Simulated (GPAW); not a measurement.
# The B K excitation threshold of BN (Qingsongite, F-43m) under uniform strain

For each volume the threshold was computed as E(hole) − E(ground) plus the lowest empty eigenvalue of the hole cell (GPAW, LDA, 16-atom cell, total energies on 4×4×4 k points, the eigenvalue on 6×6×6, hole spin-paired). The values are raw, 6 eV above the value with the free atom's term for the hole's spin taken off; only their change is used. The threshold is the spectrum's zero, where absorption may be weak, not the visible edge.

| volume | ln(V/V₀) | threshold (eV) |
| --- | --- | --- |
| V × 0.94 | -0.06188 | 195.045 |
| V × 0.97 | -0.03046 | ? |
| V × 1 | +0.00000 | 195.137 |
| V × 1.03 | +0.02956 | 195.183 |
| V × 1.06 | +0.05827 | 195.222 |

Question: Fit a straight line in ln(V/V₀), give its slope, and predict the threshold at V × 0.97.

The means of the given rows are x̄ = +0.00649 and Ē = 195.147 eV. Σ(x − x̄)(E − Ē) = 0.01175 and Σ(x − x̄)² = 0.00793, so the slope is +1.48 eV, and the line passes the given rows within 0.002 eV. At x = -0.03046 it gives 195.147 + (+1.48) × (-0.03695) = 195.092 eV. The run gives 195.092 eV, a miss of -0.000 eV over a total move of +0.177 eV. The slope is the clamped-ion volume deformation potential of the lowest empty level of the hole cell on this mesh (the hole may pull it below the band edge) against the B 1s level, with the hole's relaxation included: the threshold rises by 0.015 eV for 1 % of expansion. The charged cell's image error also scales with the cell's size and isn't taken out.

Wall times in the study that this comes from, which may hold more runs than are used here (GPAW, LDA, BN, cutoff 500 eV), all on 4 MPI ranks of Arm Neoverse V1, shared host:

| run | atoms | k-mesh | spectrum's k-mesh | empty bands | core hole | wall time |
| --- | --- | --- | --- | --- | --- | --- |
| SCF | 2 | 12×12×12 | – | – | – | 3.8 s |
| core-level spectrum | 16 | 4×4×4 | 6×6×6 | 59 | FCH | 32 s |
| core-level spectrum | 16 | 4×4×4 | 6×6×6 | 56 | FCH | 30 s |
| core-level spectrum | 16 | 4×4×4 | 6×6×6 | 58 | FCH | 30 s |
| core-level spectrum | 16 | 4×4×4 | 6×6×6 | 61 | FCH | 33 s |
| core-level spectrum | 16 | 4×4×4 | 6×6×6 | 63 | FCH | 34 s |

[Hosts, paths, dates, database ids (printed as entryN), source tags and the programs' standing remarks are cut or masked in the printed files.]

[Lists of maxima count a maximum above −3 eV only where it reaches 4 % of the highest in the window and stands out from its surroundings by 2 % of it (1.5 % where it reaches 55 %); shoulders and weaker maxima are passed over, and of the rest the first, up to two pre-edge ones and the few strongest are named.]
